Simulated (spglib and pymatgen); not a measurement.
Space group P4/mmm (No. 123); a = 3.9107 Å, b = 3.9107 Å, c = 6.9632 Å, α = 90.00°, β = 90.00°, γ = 90.00°

```csv
atom,site,symmetry,x,y,z
Mg,1a,4/mmm,0.0000,0.0000,0.0000
P,1d,4/mmm,0.5000,0.5000,0.5000
Pt,1c,4/mmm,0.5000,0.5000,0.0000
Pt,4i,2mm.,0.0000,0.5000,0.2919
```

Question: How many optical modes are there at Γ, of which symmetry, and which show in IR and Raman spectra?

Answer: Point group 4/mmm, 7 atoms in the primitive cell, 21 modes. Γ = A1g + B1g + 2Eg + 4A2u + B2u + 5Eu. Acoustic: A2u + Eu. IR active: 3A2u + 4Eu. Raman active: A1g + B1g + 2Eg. Silent: B2u. (Labels as in phonopy's character tables, standard setting.)

Coordinates from mp-15780 of the Materials Project (computed, not measured). Worked out with spglib and pymatgen to 0.01 Å.
